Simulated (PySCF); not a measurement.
Computed with TPSSh-D3(BJ)/def2-TZVP // r2SCAN-D4/def2-SVP (PySCF). All species are isolated molecules in the gas phase. One relaxed conformer stands for a flexible species; it need not be the lowest. 

Reference species: [Cd(OCH3)2] (neutral, multiplicity 1).

```
Quantity               Result
-------------------  --------
coordination number         2
HOMO–LUMO gap         4.51 eV
LUMO                 -1.84 eV
HOMO                 -6.35 eV
```

Changed species: [Cd(Br)2] (2 of 2 OCH3 replaced by Br; the reference has 0 of 2 OCH3 replaced by Br).

Problem. Predict the effect on the coordination number, HOMO–LUMO gap, LUMO and HOMO.

Solution. the coordination number stays essentially unchanged; the HOMO–LUMO gap rises by 0.54 eV, to 5.05 eV; the LUMO decreases by 0.84 eV, to -2.68 eV; the HOMO falls by 1.38 eV, to -7.73 eV.
